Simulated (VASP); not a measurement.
# A VASP study of Ni2N (PBEsol + D3(BJ) + U): structure first, properties next, part 3 of 8

Aim: relax Ni2N, then compute properties on the relaxed cell. The cell is invented: other elements were put on sites of a known structure type. It may not be a known or stable phase.

VASP 6.6.1, plane waves and PAW; the level of theory is named at each step.

Still holding for the runs below: The magnetic state follows from one typed start and may not be the lowest. The k-mesh is coarse for a metal.

So far. Step 2 (Full relaxation (PBEsol + D3(BJ) + U)): It ends with a largest force of 0.002 eV/Å and a pressure of 0.05 GPa. Step 3 (Second relaxation): It ends with forces under 0.001 eV/Å and a pressure of 0.04 GPa. The relaxed cell has a = 2.746, c = 3.938 Å (conventional setting).

## (4) Density, ELF and potential (PBEsol + D3(BJ) + U)

Level of this step: PBEsol with D3(BJ), DFT+U (Ni d 4.5 eV), spin-polarised from an antiferromagnetic start; plane waves and PAW (Ni, N); invented cell (VASP).

The relaxed cell gets a fresh self-consistent run, on a basis set for its own volume, to fix the density and to check the remaining stress.

INCAR reads:

```
SYSTEM = Ni2N
PREC = Accurate
ENCUT = 520
EDIFF = 1E-06
NELM = 100
ISMEAR = 0
SIGMA = 0.05
LREAL = .FALSE.
ALGO = Normal
GGA = PS
IVDW = 12
ISPIN = 2
MAGMOM = 1 -1 0
LDAU = .TRUE.
LDAUTYPE = 2
LDAUL = 2 -1
LDAUU = 4.5 0
LDAUJ = 0 0
LDAUPRINT = 1
LASPH = .TRUE.
LMAXMIX = 4
LORBIT = 11
LWAVE = .FALSE.
LCHARG = .TRUE.
ISIF = 2
LELF = .TRUE.
LVHAR = .TRUE.
```

POSCAR reads:

```
Ni2N
1.0
    2.7464493590      0.0000000000      0.0000000000
   -1.3732246795      2.3784949187      0.0000000000
    0.0000000000      0.0000000000      3.9377165014
Ni N
2 1
Direct
    0.6666666700      0.3333333300      0.7423674599
    0.3333333300      0.6666666700      0.2576325401
    0.0000000000      0.0000000000      0.0000000000
```

KPOINTS reads:

```
Automatic mesh
0
Gamma
8 8 5
0 0 0
```

Potentials, in the order of the species: Ni and N (PBE family, release 64).

Launch:

```
> mpirun -np 1 vasp_std
```

The log of the run:

```text
[... set-up lines as in an earlier step ...]
 entering main loop
       N       E                     dE             d eps       ncg     rms          rms(c)
DAV:   1     0.135364815100E+03    0.13536E+03   -0.12448E+04  2600   0.220E+03
DAV:   2    -0.775764303670E+01   -0.14312E+03   -0.13946E+03  2736   0.334E+02
DAV:   3    -0.173317063464E+02   -0.95741E+01   -0.94131E+01  2648   0.106E+02
DAV:   4    -0.175461761277E+02   -0.21447E+00   -0.21411E+00  3072   0.159E+01
DAV:   5    -0.175500043447E+02   -0.38282E-02   -0.38278E-02  2832   0.189E+00    0.258E+01
DAV:   6    -0.170491315595E+02    0.50087E+00   -0.31854E+01  3360   0.125E+02    0.167E+01
DAV:   7    -0.150427538970E+02    0.20064E+01   -0.12546E+01  3184   0.831E+01    0.835E+00
DAV:   8    -0.151307256162E+02   -0.87972E-01   -0.93700E-01  2912   0.126E+01    0.397E+00
DAV:   9    -0.151349314802E+02   -0.42059E-02   -0.73536E-02  3856   0.467E+00    0.101E+00
DAV:  10    -0.151397427480E+02   -0.48113E-02   -0.22656E-02  3960   0.256E+00    0.369E-01
DAV:  11    -0.151418040697E+02   -0.20613E-02   -0.68655E-03  3816   0.128E+00    0.167E-01
DAV:  12    -0.151427373254E+02   -0.93326E-03   -0.64878E-03  4416   0.135E+00    0.730E-02
DAV:  13    -0.151428893614E+02   -0.15204E-03   -0.10620E-03  3904   0.477E-01    0.487E-02
DAV:  14    -0.151429471253E+02   -0.57764E-04   -0.46790E-04  4560   0.389E-01    0.267E-02
DAV:  15    -0.151429657392E+02   -0.18614E-04   -0.25867E-04  4104   0.284E-01    0.645E-03
DAV:  16    -0.151429687041E+02   -0.29649E-05   -0.28661E-05  3864   0.688E-02    0.194E-03
DAV:  17    -0.151429688909E+02   -0.18677E-06   -0.12151E-06  1424   0.164E-02
   1 F= -.16137129E+02 E0= -.16135755E+02  d E =-.274881E-02  mag=    -0.0000
```

Run time: 50 s. Hardware: 1 MPI rank of AMD EPYC 7R43, shared host; peak memory 0.13 GiB.

Parts of OUTCAR (step 4):

```text
  LATTYP: Found a hexagonal cell.
 ALAT       =     2.7464493590
 C/A-ratio  =     1.4337480822

The static configuration has the point symmetry D_3d.

 Found     40 irreducible k-points:

   ENCUT  =  520.0 eV  38.22 Ry    6.18 a.u.   5.11  5.11  7.32*2*pi/ulx,y,z

   NELECT =      25.0000    total number of electrons

atom =   1  type =  1  l = 2

 onsite density matrix

spin component  1

  0.9297 -0.0000 -0.0000  0.0431  0.0000
 -0.0000  0.9042  0.0000  0.0000  0.0431
 -0.0000  0.0000  0.9412 -0.0000  0.0000
  0.0431  0.0000 -0.0000  0.9042 -0.0000
  0.0000  0.0431  0.0000 -0.0000  0.9297

spin component  2

  0.7986  0.0000 -0.0000  0.1631  0.0000
  0.0000  0.7715  0.0000  0.0000  0.1631
 -0.0000  0.0000  0.9392 -0.0000  0.0000
  0.1631  0.0000 -0.0000  0.7715  0.0000
  0.0000  0.1631  0.0000  0.0000  0.7986

 occupancies and eigenvectors

  o =  0.6214  v =  0.0000  0.0000  0.0000  0.0000  0.0000 -0.6772  0.0000 -0.0000  0.7358  0.0000      0.0000  0.0000  0.0000  0.0000  0.0000  0.0000  0.0000  0.0000  0.0000  0.0000
  o =  0.6214  v =  0.0000  0.0000  0.0000  0.0000  0.0000  0.0000 -0.7358 -0.0000 -0.0000  0.6772      0.0000  0.0000  0.0000  0.0000  0.0000  0.0000  0.0000  0.0000  0.0000  0.0000
  o =  0.8720  v =  0.5984  0.0000  0.0000 -0.8012 -0.0000  0.0000  0.0000  0.0000  0.0000  0.0000      0.0000  0.0000  0.0000  0.0000  0.0000  0.0000  0.0000  0.0000  0.0000  0.0000
  o =  0.8720  v =  0.0000  0.8012  0.0000  0.0000 -0.5984  0.0000  0.0000  0.0000  0.0000  0.0000      0.0000  0.0000  0.0000  0.0000  0.0000  0.0000  0.0000  0.0000  0.0000  0.0000
  o =  0.9392  v =  0.0000  0.0000  0.0000  0.0000  0.0000  0.0000  0.0000 -1.0000 -0.0000  0.0000      0.0000  0.0000  0.0000  0.0000  0.0000  0.0000  0.0000  0.0000  0.0000  0.0000
  o =  0.9412  v =  0.0000 -0.0000  1.0000  0.0000 -0.0000  0.0000  0.0000  0.0000  0.0000  0.0000      0.0000  0.0000  0.0000  0.0000  0.0000  0.0000  0.0000  0.0000  0.0000  0.0000
  o =  0.9486  v =  0.0000  0.0000  0.0000  0.0000  0.0000 -0.7358  0.0000  0.0000 -0.6772 -0.0000      0.0000  0.0000  0.0000  0.0000  0.0000  0.0000  0.0000  0.0000  0.0000  0.0000
  o =  0.9486  v =  0.0000  0.0000  0.0000  0.0000  0.0000  0.0000  0.6772  0.0000 -0.0000  0.7358      0.0000  0.0000  0.0000  0.0000  0.0000  0.0000  0.0000  0.0000  0.0000  0.0000
  o =  0.9619  v = -0.8012  0.0000  0.0000 -0.5984 -0.0000  0.0000  0.0000  0.0000  0.0000  0.0000      0.0000  0.0000  0.0000  0.0000  0.0000  0.0000  0.0000  0.0000  0.0000  0.0000
  o =  0.9619  v =  0.0000  0.5984  0.0000 -0.0000  0.8012  0.0000  0.0000  0.0000  0.0000  0.0000      0.0000  0.0000  0.0000  0.0000  0.0000  0.0000  0.0000  0.0000  0.0000  0.0000

atom =   2  type =  1  l = 2

 onsite density matrix

spin component  1

  0.7986  0.0000 -0.0000  0.1631  0.0000
  0.0000  0.7715  0.0000  0.0000  0.1631
 -0.0000  0.0000  0.9392 -0.0000  0.0000
  0.1631  0.0000 -0.0000  0.7715 -0.0000
  0.0000  0.1631  0.0000 -0.0000  0.7986

spin component  2

  0.9297 -0.0000 -0.0000  0.0431  0.0000
 -0.0000  0.9042  0.0000  0.0000  0.0431
 -0.0000  0.0000  0.9412 -0.0000  0.0000
  0.0431  0.0000 -0.0000  0.9042  0.0000
  0.0000  0.0431  0.0000  0.0000  0.9297

 occupancies and eigenvectors

  o =  0.6214  v =  0.6772 -0.0000 -0.0000 -0.7358  0.0000  0.0000  0.0000  0.0000  0.0000  0.0000      0.0000  0.0000  0.0000  0.0000  0.0000  0.0000  0.0000  0.0000  0.0000  0.0000
  o =  0.6214  v = -0.0000 -0.7358 -0.0000  0.0000  0.6772  0.0000  0.0000  0.0000  0.0000  0.0000      0.0000  0.0000  0.0000  0.0000  0.0000  0.0000  0.0000  0.0000  0.0000  0.0000
  o =  0.8720  v =  0.0000  0.0000  0.0000  0.0000  0.0000  0.5984  0.0000  0.0000 -0.8012 -0.0000      0.0000  0.0000  0.0000  0.0000  0.0000  0.0000  0.0000  0.0000  0.0000  0.0000
  o =  0.8720  v =  0.0000  0.0000  0.0000  0.0000  0.0000  0.0000  0.8012  0.0000  0.0000 -0.5984      0.0000  0.0000  0.0000  0.0000  0.0000  0.0000  0.0000  0.0000  0.0000  0.0000
  o =  0.9392  v =  0.0000 -0.0000  1.0000  0.0000 -0.0000  0.0000  0.0000  0.0000  0.0000  0.0000      0.0000  0.0000  0.0000  0.0000  0.0000  0.0000  0.0000  0.0000  0.0000  0.0000
  o =  0.9412  v =  0.0000  0.0000  0.0000  0.0000  0.0000  0.0000 -0.0000  1.0000  0.0000 -0.0000      0.0000  0.0000  0.0000  0.0000  0.0000  0.0000  0.0000  0.0000  0.0000  0.0000
  o =  0.9486  v =  0.7358  0.0000  0.0000  0.6772  0.0000  0.0000  0.0000  0.0000  0.0000  0.0000      0.0000  0.0000  0.0000  0.0000  0.0000  0.0000  0.0000  0.0000  0.0000  0.0000
  o =  0.9486  v =  0.0000 -0.6772 -0.0000  0.0000 -0.7358  0.0000  0.0000  0.0000  0.0000  0.0000      0.0000  0.0000  0.0000  0.0000  0.0000  0.0000  0.0000  0.0000  0.0000  0.0000
  o =  0.9619  v =  0.0000  0.0000  0.0000  0.0000  0.0000 -0.8012  0.0000  0.0000 -0.5984 -0.0000      0.0000  0.0000  0.0000  0.0000  0.0000  0.0000  0.0000  0.0000  0.0000  0.0000
  o =  0.9619  v =  0.0000  0.0000  0.0000  0.0000  0.0000  0.0000  0.5984  0.0000 -0.0000  0.8012      0.0000  0.0000  0.0000  0.0000  0.0000  0.0000  0.0000  0.0000  0.0000  0.0000

 E-fermi :   9.9293

 spin component 1
 k-point     1 :       0.0000    0.0000    0.0000
  band No.  band energies     occupation
    ...
      9       6.9996      1.00000
     10       6.9996      1.00000
     11       7.5374      1.00000
     12       7.5374      1.00000
     13       9.2757      1.00000
     14      12.5993      0.00000
     15      12.5993      0.00000
     16      19.3105      0.00000

 k-point     2 :       0.1250   -0.0000    0.0000
  band No.  band energies     occupation
    ...
      9       7.0576      1.00000
     10       7.0820      1.00000
     11       7.7687      1.00000
     12       8.3142      1.00000
     13       9.5272      1.00000
     14      12.0304      0.00000
     15      12.3998      0.00000
     16      20.1969      0.00000

 k-point     3 :       0.2500   -0.0000    0.0000
  band No.  band energies     occupation
    ...
      8       6.7443      1.00000
      9       7.4111      1.00000
     10       7.4125      1.00000
     11       8.1104      1.00000
     12       9.3224      1.00000
     13      10.1028      0.00000
     14      11.3046      0.00000
     15      11.8441      0.00000
     16      20.3625      0.00000

 k-point     4 :       0.3750    0.0000    0.0000
  band No.  band energies     occupation
    ...
      9       7.7855      1.00000
     10       7.9369      1.00000
     11       8.3738      1.00000
     12       9.0895      1.00000
     13       9.9217      0.58445
     14      11.1243      0.00000
     15      12.8088      0.00000
     16      17.8492      0.00000

 Edisp (eV)   -0.99416

  Total       0.00295     0.00295     0.01657     0.00000    -0.00000     0.00000
  in kB       0.18392     0.18392     1.03198     0.00000    -0.00000     0.00000
  external pressure =        0.47 kB  Pullay stress =        0.00 kB

  energy-cutoff  :      520.00
  volume of cell :       25.72
      direct lattice vectors                 reciprocal lattice vectors
     2.746449359  0.000000000  0.000000000     0.364106477  0.210216972  0.000000000
    -1.373224680  2.378494919  0.000000000     0.000000000  0.420433944  0.000000000
     0.000000000  0.000000000  3.937716501     0.000000000  0.000000000  0.253954290

 POSITION                                       TOTAL-FORCE (eV/Angst)
 -----------------------------------------------------------------------------------
      1.37322      0.79283      2.92323         0.000000      0.000000      0.000156
     -0.00000      1.58566      1.01448         0.000000     -0.000000     -0.000156
      0.00000      0.00000      0.00000        -0.000000      0.000000      0.000000
 -----------------------------------------------------------------------------------
    total drift:                                0.000000      0.000000     -0.000000

  FREE ENERGIE OF THE ION-ELECTRON SYSTEM (eV)
  ---------------------------------------------------
  free  energy   TOTEN  =       -16.1371291671 eV

  energy  without entropy=      -16.1343803569  energy(sigma->0) =      -16.13575476

[... 5 parts as in an earlier step ...]

[... 6 further parts left out ...]
```

With spin, VASP writes an ELF for each channel.

This step gave:

```yaml
scf_cycles: 17
pressure: 0.04666 GPa
```

Valence electrons inside each PAW sphere by angular momentum. Sphere charges, by row:

```tsv
atom	s (e)	p (e)	d (e)	tot (e)
Ni1	0.473	0.643	8.648	9.764
Ni2	0.473	0.643	8.648	9.764
N3	1.247	2.443	0	3.689
```

Spin density in the ac plane at fractional y = 0.000, with atoms of N within 0.2 Å of it.

Ten even steps from '_' (-0.077 e/Å³) to '@' (0.077 e/Å³):
```
%%##++==================++##
%%##++==================++##
****======================**
++++======++++++++++======++
++++====++++######++++====++
++++====++**%%@@%%**++====++
++++====++**%%@@%%**++====++
++++==++++++**##**++++++==++
++++==++++++++**++++++++==++
++++++++==++++++====++======
====++========--========++==
====++======--::--======++==
====++++==--..__..--==++++==
====++++==--..__..--==++++==
====++++====::::::====++++==
====++++++==========++++++==
----++++++++++++++++++++++--
..::==++++++++++++++++++==::
..::==++++++++++++++++++==::
++++==++==++++++====++==++==
```
Columns run along a (2.7 Å), rows up along c (3.9 Å). Atoms in or near the plane, at fractional coordinates: N at (0.00, 0.00).

Valence density in the ac plane at fractional y = 0.000, with atoms of N within 0.2 Å of it. It is the smooth field of the valence electrons, not physical close to the nuclei.

Ten even steps from '_' (0.1 e/Å³) to '@' (3.6 e/Å³):
```
@@@@##--....______....--##@@
####++::....______....::++##
==--::..................::--
............................
__________....::....________
____________......__________
______________..____________
____________________________
____________________________
____________________________
____________________________
____________________________
______________..____________
____________......__________
__________....::....________
............................
==--::..................::--
####++::....______....::++##
@@@@##--....______....--##@@
@@@@%%==::..______..::==%%@@
```
Columns run along a (2.7 Å), rows up along c (3.9 Å). Atoms in or near the plane, at fractional coordinates: N at (0.00, 0.00).

Electrostatic potential energy in the ac plane at fractional y = 0.000, with atoms of N within 0.2 Å of it. With pseudopotentials it is smooth inside the atoms' cores, unlike the true potential.

Ten even steps from '_' (-50 eV) to '@' (3 eV):
```
..____++%%%%@@@@@@%%%%++____
____--##%%%%%%%%%%%%%%##--__
==++##%%%%%%%%##%%%%%%%%##++
%%%%%%%%%%########%%%%%%%%%%
@@@@@@@@%%####**####%%@@@@@@
@@@@@@@@%%##########%%@@@@@@
@@@@@@@@@@%%######%%@@@@@@@@
@@@@@@@@@@@@%%%%%%@@@@@@@@@@
@@@@@@@@@@@@@@@@@@@@@@@@@@@@
@@@@@@@@@@@@@@@@@@@@@@@@@@@@
@@@@@@@@@@@@@@@@@@@@@@@@@@@@
@@@@@@@@@@@@%%%%%%@@@@@@@@@@
@@@@@@@@@@%%######%%@@@@@@@@
@@@@@@@@%%##########%%@@@@@@
@@@@@@@@%%####**####%%@@@@@@
%%%%%%%%%%%%########%%%%%%%%
==++##%%%%%%%%##%%%%%%%%##++
____--##%%%%%%%%%%%%%%##--__
..____++%%%%@@@@@@%%%%++____
--..__==%%%%@@@@@@%%%%==__..
```
Columns run along a (2.7 Å; values clipped at the 3rd and 97th percentile), rows up along c (3.9 Å). Atoms in or near the plane, at fractional coordinates: N at (0.00, 0.00).

In this run the pressure is 0.05 GPa, small enough to go on.

(Part 3 of 8 ends here.)

[Lines on the potential files, build, host, timing and source positions are cut from VASP's logs without a mark.]

[Logs are printed without paths, hosts, clocks, repeated set-up lines and the standing remarks that a program may print on its own settings, such as how far it seeks lower states.]

[Hosts, paths, dates, database ids (printed as entryN), source tags and the programs' standing remarks are cut or masked in the printed files.]

[A measured line is paired with the nearest computed mode of its activity, which favours agreement.]

[In band tables of VASP the shares of atoms and orbitals are scaled to a sum of 1 inside the atoms' spheres.]
